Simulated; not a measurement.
Computed with CAM-B3LYP-D3(BJ)/def2-TZVP. No frequencies were computed at this level.

Input for the program:
```yaml
crystal:
  periodic: [false, false, false]
  atoms:
    - { symbol: C, position_ang: [-1.526732, -0.271581, 0.587924] }
    - { symbol: C, position_ang: [-0.172036, 0.192002, 0.169394] }
    - { symbol: O, position_ang: [0.033078, 1.501771, 0.404433] }
    - { symbol: C, position_ang: [0.75305, -0.613301, -0.386442] }
    - { symbol: C, position_ang: [2.012206, -0.127025, -0.761968] }
    - { symbol: N, position_ang: [3.030912, 0.318923, -1.053382] }
    - { symbol: H, position_ang: [-1.661323, -0.083306, 1.651898] }
    - { symbol: H, position_ang: [-1.660269, -1.329113, 0.385623] }
    - { symbol: H, position_ang: [-2.285571, 0.300687, 0.056629] }
    - { symbol: H, position_ang: [0.919849, 1.769026, 0.121766] }
    - { symbol: H, position_ang: [0.556838, -1.658081, -0.561123] }
basis:
  gaussian: { orbitals: def2-tzvp }
hamiltonian:
  xc: cam_b3lyp
  dispersion: d3bj
relax:
  max_steps: 150
```

Output:

```
Functional definition: CAM-B3LYP
1246 factors; their error is unknown
382 factors; integrals over basis functions are off by at most 1.4e-6 eV
mean field evaluation 1: about -7757.6494 eV, gradient 6.2e1 eV
mean field evaluation 2: about -7757.4600 eV, gradient 6.5e1 eV
mean field evaluation 4: about -7765.1213 eV, gradient 3.1e0 eV
mean field evaluation 8: about -7765.1378 eV, gradient 2.9e-1 eV
mean field evaluation 16: about -7765.1349 eV, gradient 6.7e-4 eV
mean field -7765.13489132 eV, -285.3634438585 hartree, gradient 2.3e-5 eV, S^2 0.000000; 0 other end points of the search recorded, 0 dependent functions left out
reference -7765.13501343 eV, -285.3634483458 hartree; 22, 22 occupied and 194, 194 virtual orbitals, 1246 factors
relax step   1: F+E_penalty+E_count = -7765.30519614 eV  Δ(F+E_penalty+E_count) = +0.000e0 eV  max|allowed force component| = 5.373e-1 eV/Å  Δτ_max = 0.0000 Å  (32 SCF iters, accepted)
these checks for a lower state are left out or cut short: starts, cluster_reference, orbital_swaps, neighbouring_geometries, increment
1246 factors; their error is unknown
382 factors; integrals over basis functions are off by at most 1.4e-6 eV
mean field -7765.14506038 eV, -285.3638175647 hartree, gradient 2.5e-5 eV, S^2 0.000000; 0 other end points of the search recorded, 0 dependent functions left out
reference -7765.14518237 eV, -285.3638220477 hartree; 22, 22 occupied and 194, 194 virtual orbitals, 1246 factors
relax step   2: F+E_penalty+E_count = -7765.31549170 eV  Δ(F+E_penalty+E_count) = -1.030e-2 eV  max|allowed force component| = 1.982e-1 eV/Å  Δτ_max = 0.0192 Å  (35 SCF iters, accepted)
these checks for a lower state are left out or cut short: starts, cluster_reference, orbital_swaps, neighbouring_geometries, increment
1246 factors; their error is unknown
382 factors; integrals over basis functions are off by at most 1.4e-6 eV
mean field evaluation 32: about -7765.1470 eV, gradient 8.3e-3 eV
mean field -7765.14699853 eV, -285.3638887902 hartree, gradient 2.6e-5 eV, S^2 0.000000; 0 other end points of the search recorded, 0 dependent functions left out
reference -7765.14712040 eV, -285.3638932689 hartree; 22, 22 occupied and 194, 194 virtual orbitals, 1246 factors
relax step   3: F+E_penalty+E_count = -7765.31754965 eV  Δ(F+E_penalty+E_count) = -2.058e-3 eV  max|allowed force component| = 4.329e-2 eV/Å  Δτ_max = 0.0193 Å  (35 SCF iters, accepted)
these checks for a lower state are left out or cut short: starts, cluster_reference, orbital_swaps, neighbouring_geometries, increment
1246 factors; their error is unknown
382 factors; integrals over basis functions are off by at most 1.5e-6 eV
mean field -7765.14719263 eV, -285.3638959234 hartree, gradient 2.6e-5 eV, S^2 0.000000; 0 other end points of the search recorded, 0 dependent functions left out
reference -7765.14731444 eV, -285.3639003999 hartree; 22, 22 occupied and 194, 194 virtual orbitals, 1246 factors
relax step   4: F+E_penalty+E_count = -7765.31780701 eV  Δ(F+E_penalty+E_count) = -2.574e-4 eV  max|allowed force component| = 5.256e-2 eV/Å  Δτ_max = 0.0088 Å  (36 SCF iters, accepted)
these checks for a lower state are left out or cut short: starts, cluster_reference, orbital_swaps, neighbouring_geometries, increment
1246 factors; their error is unknown
382 factors; integrals over basis functions are off by at most 1.5e-6 eV
mean field -7765.14729965 eV, -285.3638998561 hartree, gradient 2.6e-5 eV, S^2 0.000000; 0 other end points of the search recorded, 0 dependent functions left out
reference -7765.14742131 eV, -285.3639043273 hartree; 22, 22 occupied and 194, 194 virtual orbitals, 1246 factors
relax step   5: F+E_penalty+E_count = -7765.31801553 eV  Δ(F+E_penalty+E_count) = -2.085e-4 eV  max|allowed force component| = 5.620e-2 eV/Å  Δτ_max = 0.0194 Å  (35 SCF iters, accepted)
these checks for a lower state are left out or cut short: starts, cluster_reference, orbital_swaps, neighbouring_geometries, increment
1246 factors; their error is unknown
382 factors; integrals over basis functions are off by at most 1.5e-6 eV
mean field -7765.14736874 eV, -285.3639023953 hartree, gradient 2.6e-5 eV, S^2 0.000000; 0 other end points of the search recorded, 0 dependent functions left out
reference -7765.14749040 eV, -285.3639068661 hartree; 22, 22 occupied and 194, 194 virtual orbitals, 1246 factors
relax step   6: F+E_penalty+E_count = -7765.31814654 eV  Δ(F+E_penalty+E_count) = -1.310e-4 eV  max|allowed force component| = 1.007e-2 eV/Å  Δτ_max = 0.0028 Å  (36 SCF iters, accepted)
these checks for a lower state are left out or cut short: starts, cluster_reference, orbital_swaps, neighbouring_geometries, increment
1246 factors; their error is unknown
382 factors; integrals over basis functions are off by at most 1.5e-6 eV
mean field -7765.14740205 eV, -285.3639036195 hartree, gradient 2.6e-5 eV, S^2 0.000000; 0 other end points of the search recorded, 0 dependent functions left out
reference -7765.14752372 eV, -285.3639080906 hartree; 22, 22 occupied and 194, 194 virtual orbitals, 1246 factors
relax step   7: F+E_penalty+E_count = -7765.31815448 eV  Δ(F+E_penalty+E_count) = -7.942e-6 eV  max|allowed force component| = 3.535e-3 eV/Å  Δτ_max = 0.0012 Å  (36 SCF iters, accepted)
1246 factors; their error is unknown
382 factors; integrals over basis functions are off by at most 1.5e-6 eV
mean field evaluation 64: about -7765.1531 eV, gradient 2.9e-4 eV
mean field -7765.14740205 eV, -285.3639036195 hartree, gradient 2.6e-5 eV, S^2 0.000000; 1 other end points of the search recorded, 0 dependent functions left out
reference -7765.14752372 eV, -285.3639080906 hartree; 22, 22 occupied and 194, 194 virtual orbitals, 1246 factors
Total energy: -7765.31827615 eV, -285.3701831266 hartree
Atom 0 at    -1.520641    -0.262936     0.587622 Å, force    -0.001242    -0.001045    -0.000409 eV/Å
Atom 1 at    -0.167558     0.174298     0.163287 Å, force    -0.003434     0.001282     0.003535 eV/Å
Atom 2 at     0.042114     1.475849     0.394602 Å, force     0.000580    -0.000705    -0.000948 eV/Å
Atom 3 at     0.749677    -0.635143    -0.390356 Å, force    -0.002062     0.000518     0.000678 eV/Å
Atom 4 at     2.013806    -0.115566    -0.759925 Å, force    -0.000972    -0.002669    -0.000298 eV/Å
Atom 5 at     3.014409     0.379460    -1.032297 Å, force     0.001835     0.001700    -0.000285 eV/Å
Atom 6 at    -1.652181    -0.070119     1.652906 Å, force     0.003113     0.000452     0.000849 eV/Å
Atom 7 at    -1.671469    -1.320824     0.391907 Å, force     0.000918    -0.000668    -0.000635 eV/Å
Atom 8 at    -2.277324     0.314584     0.055452 Å, force     0.001253     0.000948    -0.002263 eV/Å
Atom 9 at     0.930063     1.738867     0.110508 Å, force    -0.000508     0.000301     0.000222 eV/Å
Atom 10 at     0.539107    -1.678468    -0.558953 Å, force     0.000519    -0.000115    -0.000447 eV/Å
Dipole moment:    -0.773212    -0.250627     0.242263 e Å
```

Cost: roughly 70 core-seconds.
